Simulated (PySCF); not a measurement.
Delta-SCF ions had no search for a lower state. Excitations are Tamm–Dancoff values on a coarser integration grid. The basis has no diffuse functions, so Rydberg states are missing or too high.

Cartesian coordinates (Å):
```xyz
8

O     -0.4504     1.4321    -0.6063
Si    -0.0004    -0.0001     0.0011
O      1.6140    -0.1234    -0.0354
O     -0.6571    -1.1932    -0.8752
Br    -0.7050    -0.1608     2.1114
H     -0.2100     2.2239    -0.1227
H      2.0188    -0.8836     0.3851
H     -1.6099    -1.2950    -0.8580
```
Charge 0, multiplicity 1.

**Question.** What S1–T1 gap (TDA), HOMO–LUMO gap, total energy, brightest of the four lowest singlets (TDA), S1 excitation (TDA), T1 excitation (TDA), vertical ionisation energy (Delta-SCF) and dipole moment does PBE0-D4/def2-TZVP in PySCF give?

**Answer.** 
```yaml
S1–T1 gap (TDA): 0.37 eV
HOMO–LUMO gap: 8.84 eV
total_energy: -3090.8041 Ha
brightest of the four lowest singlets (TDA): 8.59 eV
S1 excitation (TDA): 7.58 eV
T1 excitation (TDA): 7.20 eV
vertical ionisation energy (Delta-SCF): 10.89 eV
dipole_moment: 0.55 D
```
